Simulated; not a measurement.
A model phase of ZrPbO3 is tetragonal.

Simulated powder pattern, Cu Kα, λ = 1.54184 Å (kinematic, ideal powder, no thermal factors, no anomalous dispersion; the 18 strongest lines at most, above 1 %, up to 2θ = 90°):

```json
[
 {"2θ (°)": "20.55", "I/Imax (%)": "13"},
 {"2θ (°)": "21.35", "I/Imax (%)": "12"},
 {"2θ (°)": "29.80", "I/Imax (%)": "100"},
 {"2θ (°)": "30.37", "I/Imax (%)": "49"},
 {"2θ (°)": "36.95", "I/Imax (%)": "18"},
 {"2θ (°)": "41.81", "I/Imax (%)": "10"},
 {"2θ (°)": "43.49", "I/Imax (%)": "28"},
 {"2θ (°)": "47.41", "I/Imax (%)": "11"},
 {"2θ (°)": "52.54", "I/Imax (%)": "21"},
 {"2θ (°)": "53.61", "I/Imax (%)": "40"},
 {"2θ (°)": "61.90", "I/Imax (%)": "13"},
 {"2θ (°)": "63.19", "I/Imax (%)": "8.9"},
 {"2θ (°)": "66.28", "I/Imax (%)": "8.2"},
 {"2θ (°)": "71.41", "I/Imax (%)": "8.8"},
 {"2θ (°)": "71.71", "I/Imax (%)": "9.0"},
 {"2θ (°)": "85.18", "I/Imax (%)": "8.7"},
 {"2θ (°)": "86.60", "I/Imax (%)": "11"},
 {"2θ (°)": "87.46", "I/Imax (%)": "11"}
]
```

### Question
Index the lines and give the lattice centring and cell parameters.

### Answer
Centring P, a = b = 4.1622 Å, c = 4.3214 Å, α = β = γ = 90.00°. Lines: 20.55° (001), 21.35° (100), 29.80° (101), 30.37° (110), 36.95° (111), 41.81° (002), 43.49° (200), 47.41° (102), 52.54° (112), 53.61° (211), 61.90° (202), 63.19° (220), 66.28° (212), 71.41° (301), 71.71° (310), 85.18° (213), 86.60° (312), 87.46° (321). The structure behind the pattern has space group P4mm (No. 99); the lines alone need not fix it.

The structure was relaxed: PBE, not spin-polarised, no dispersion term. The cell is a decorated prototype, which may or may not be a known phase. By spglib and pymatgen, symprec 0.01 Å.
